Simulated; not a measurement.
Output of an unnamed-code run (abridged):

```
WARN dft: RAYON_NUM_THREADS=1 ignored (pool sized by the plan → 1); use --threads N
Pseudopotentials: kind: paw
Pseudopotential: Si, paw, valence charge 4
Pseudopotential: Ni, paw, valence charge 18
Crystal: 12 atoms, lattice volume = 122.092 Å³
Basis set: ecut = 420 eV, 2391 PW (Γ), exchange–correlation on 72×50×96 points (8 copies of the dense FFT grid, shifted against one another)
Bands: 96, of which v1, the nominal top of the filled ones, is band 80 counted from 1 (79 counted from 0)
Symmetry: 8 space group operations
Space group: Pnma (ITA 62), of the structure as read, at distance tolerance 5.0e-5 Å
k-points: 36 of 120
Initial density: superposition of atomic densities (chi_scale 0.1, normalization cell, long waves kept (reshape's long-wave potential 0.00 eV rms))
Initial wavefunctions: pseudopotential atomic-orbital guess
Eigensolver: davidson
Functional: x = pbe(κ = 0.804, μ = 0.2195149727645171), c = pbe(β = 0.06672455060314922)
SCF iter   1: F=—  HF=-49268.533693 eV  |F-HF|=—  |Δ(HF+E_count)|=         —  Δρ=6.83e-2  dr2=5.47e0  ethr=3.10e-3  ⟨swp⟩=5.4  Hψ=12248  notcnv=0  defer=49
all-band conjugate gradients solve this SCF's bands
preconditioner: auto → Kerker (q_TF=auto, 2.854 Å⁻¹)
SCF iter   2: F=—  HF=-49267.538327 eV  |F-HF|=—  |Δ(HF+E_count)|=   9.95e-1  S|Δr|=    0.00e0  Δρ=2.89e-2  dr2=1.42e0  ethr=3.10e-3  ⟨swp⟩=2.3  Hψ=4244  notcnv=0  defer=319
SCF iter   3: F=—  HF=-49267.107721 eV  |F-HF|=—  |Δ(HF+E_count)|=   4.31e-1  S|Δr|=    0.00e0  Δρ=1.67e-2  dr2=3.83e-1  ethr=8.85e-4  ⟨swp⟩=2.4  Hψ=5145  notcnv=0  defer=319
SCF iter   4: F=—  HF=-49267.014665 eV  |F-HF|=—  |Δ(HF+E_count)|=   9.31e-2  S|Δr|=    0.00e0  Δρ=3.01e-3  dr2=5.94e-3  ethr=2.39e-4  ⟨swp⟩=2.1  Hψ=5176  notcnv=0  defer=317
SCF iter   5: F=—  HF=-49267.015832 eV  |F-HF|=—  |Δ(HF+E_count)|=   1.17e-3  S|Δr|=    0.00e0  Δρ=1.09e-3  dr2=1.08e-3  ethr=3.71e-6  ⟨swp⟩=2.1  Hψ=6892  notcnv=0  defer=299
SCF iter   6: F=—  HF=-49267.015629 eV  |F-HF|=—  |Δ(HF+E_count)|=   2.03e-4  S|Δr|=    0.00e0  Δρ=4.15e-4  dr2=1.35e-4  ethr=6.72e-7  ⟨swp⟩=2.0  Hψ=4893  notcnv=0  defer=299
SCF iter   7: F=—  HF=-49267.015661 eV  |F-HF|=—  |Δ(HF+E_count)|=   3.19e-5  S|Δr|=    0.00e0  Δρ=1.36e-4  dr2=1.58e-5  ethr=8.46e-8  ⟨swp⟩=2.0  Hψ=4422  notcnv=0  defer=299
SCF iter   8: F=—  HF=-49267.015566 eV  |F-HF|=—  |Δ(HF+E_count)|=   9.46e-5  S|Δr|=    0.00e0  Δρ=1.97e-5  dr2=5.32e-7  ethr=9.85e-9  ⟨swp⟩=2.0  Hψ=5033  notcnv=0  defer=299
SCF iter   9: F=-49267.015566 eV  HF=-49267.015566 eV  |F-HF|=3.12e-8  |Δ(HF+E_count)|=   1.32e-7  S|Δr|=    0.00e0  Δρ=5.38e-6  dr2=4.40e-8  ethr=6.25e-11  ⟨swp⟩=11.0  Hψ=17298  notcnv=0
SCF 1 converged in 9 iterations: F = -49267.015566 eV  dr2 = 4.40e-8
SCF converged after 9 iterations
Stability not checked (fill_not_monotonic)
Free energy (F): -49267.015566 eV
Harris-Foulkes:  -49267.015566 eV  (|F-HF|=3.12e-8)
Internal energy: -49267.007392 eV  (E = F + TS)
E sigma→0 (E₀):  -49267.013523 eV
Entropy (-TS):   -0.008174 eV (-0.681 meV/atom)
Fermi energy:    18.635287 eV
--- Per-component energies (eV) ---
  E_band       = -2110.872522
  E_kinetic    = 2939.517595
  E_local      = -25274.719285  (includes V_loc(G=0)·N_el)
  E_nonlocal   = -859.520792
  E_hartree    = 13640.614231
  E_xc         = -1151.164280
  E_vxc        = -1386.526419  (∫ρ·V_xc dr)
  E_paw        = -15306.761418  (= ΣΔE_a)
  E_vpaw       = -4810.870253  (= ΣTr[D̂ρ^β])
  E_aug_tail   = 0.007164  (compensation charges beyond the density's cutoff)
  E_ewald      = -23254.980608
  E_smearing   = -0.008174  (= −TS)
  E_closure    = 0.000000  (closes the sum)
  Σ components = -49267.015566   (vs F -49267.015566, Δ=0.00e0)
--- Forces (eV/Å), atoms counted from 1 ---
  atom   1  Si     0.09520790     0.00000000     0.00243757
  atom   2  Si    -0.09520790     0.00000000    -0.00243757
  atom   3  Si    -0.09520790    -0.00000000     0.00243757
  atom   4  Si     0.09520790     0.00000000    -0.00243757
  atom   5  Ni    -0.01743242    -0.00000000    -0.09856784
  atom   6  Ni     0.01743242     0.00000000     0.09856784
  atom   7  Ni     0.01743242     0.00000000    -0.09856784
  atom   8  Ni    -0.01743242     0.00000000     0.09856784
  atom   9  Ni    -0.01822901    -0.00000000    -0.01464858
  atom  10  Ni     0.01822901     0.00000000     0.01464858
  atom  11  Ni     0.01822901     0.00000000    -0.01464858
  atom  12  Ni    -0.01822901     0.00000000     0.01464858
  max |Σ_I F_I| component: 2.08e-17 eV/Å
--- Stress (GPa, compression-positive) ---
       18.213273       0.000000      -0.000000
        0.000000      20.959376       0.000000
       -0.000000       0.000000      19.814169
  P = ⅓ Tr σ = 19.6623 GPa (196.623 kbar)
  The stress holds the Pulay correction. Without it, at fixed plane waves, as pw.x and ABINIT print it: P = 19.5876 GPa
--- Band table (eV; the first three rows and the last of 36) ---
  k-point 0: bands = ["-85.1284", "-85.1273", "-85.1209", "-85.1209", "-84.9882", "-84.9873", "-84.9772", "-84.9771", "-45.6222", "-45.6179", "-45.6172", "-45.6092", "-45.5744", "-45.5544", "-45.5409", "-45.5233", "-45.5212", "-45.5177", "-45.4862", [...]
  k-point 1: bands = ["-85.1282", "-85.1274", "-85.1209", "-85.1209", "-84.9880", "-84.9874", "-84.9772", "-84.9771", "-45.6221", "-45.6200", "-45.6145", "-45.6098", "-45.5724", "-45.5595", "-45.5361", "-45.5248", "-45.5210", "-45.5184", "-45.4854", [...]
  k-point 2: bands = ["-85.1278", "-85.1278", "-85.1209", "-85.1209", "-84.9877", "-84.9877", "-84.9772", "-84.9772", "-45.6215", "-45.6215", "-45.6117", "-45.6117", "-45.5670", "-45.5670", "-45.5294", "-45.5294", "-45.5199", "-45.5199", "-45.4835", [...]
  k-point 35: bands = ["-85.1241", "-85.1241", "-85.1241", "-85.1241", "-84.9844", "-84.9844", "-84.9810", "-84.9810", "-45.6189", "-45.6189", "-45.6161", "-45.6161", "-45.5552", "-45.5552", "-45.5531", "-45.5531", "-45.5099", "-45.5099", [...]
```

The structure:

```
CELL_PARAMETERS angstrom
      4.85678     0.00000     0.00000
      0.00000     3.64335     0.00000
      0.00000     0.00000     6.89984
ATOMIC_POSITIONS crystal
  Si 0.29080 0.25000 0.61334
  Si 0.70920 0.75000 0.38666
  Si 0.20920 0.75000 0.11334
  Si 0.79080 0.25000 0.88666
  Ni 0.45788 0.25000 0.29275
  Ni 0.54212 0.75000 0.70725
  Ni 0.04212 0.75000 0.79275
  Ni 0.95788 0.25000 0.20725
  Ni 0.32885 0.25000 0.93955
  Ni 0.67115 0.75000 0.06045
  Ni 0.17115 0.75000 0.43955
  Ni 0.82885 0.25000 0.56045
```

Question: Reconstruct the input of this run.

Answer: Other spellings and defaults could give the same log, and not every line can be read from it. The input that was run (DFT, PBE, plane waves, PAW files):

Input for the unnamed code:
```yaml
# SiNi2
crystal:
  lattice:
    - [4.856780, 0.000000, 0.000000]
    - [0.000000, 3.643349, 0.000000]
    - [0.000000, 0.000000, 6.899840]
  atoms:
    - { symbol: Si, position: [0.290800, 0.250000, 0.613340] }
    - { symbol: Si, position: [0.709200, 0.750000, 0.386660] }
    - { symbol: Si, position: [0.209200, 0.750000, 0.113340] }
    - { symbol: Si, position: [0.790800, 0.250000, 0.886660] }
    - { symbol: Ni, position: [0.457880, 0.250000, 0.292750] }
    - { symbol: Ni, position: [0.542120, 0.750000, 0.707250] }
    - { symbol: Ni, position: [0.042120, 0.750000, 0.792750] }
    - { symbol: Ni, position: [0.957880, 0.250000, 0.207250] }
    - { symbol: Ni, position: [0.328850, 0.250000, 0.939550] }
    - { symbol: Ni, position: [0.671150, 0.750000, 0.060450] }
    - { symbol: Ni, position: [0.171150, 0.750000, 0.439550] }
    - { symbol: Ni, position: [0.828850, 0.250000, 0.560450] }
basis:
  ecutwfc: 420.0 eV
kpoints:
  mp_grid:
    grid: [5, 6, 4]
hamiltonian:
  xc: pbe
  pseudopotentials:
    paw: { folder: ./paw }
    kind: paw
scf:
  occupations:
    method: methfessel_paxton
    width: 0.1 eV
output:
  forces: true
  eigenvalues: true
  stress: true
```

The starting cell comes from a database of computed structures (which also holds hypothetical and non-ambient phases and stackings), without a prior relaxation at this level. Its lattice was rescaled by a random factor within 2.5 % of one. Spin polarisation is off. With a pressure of about 20 GPa the cell is away from its equilibrium volume at this level. The unnamed code's pressure includes its estimate of the finite-basis (Pulay) stress.

The unnamed code is an electronic-structure program.
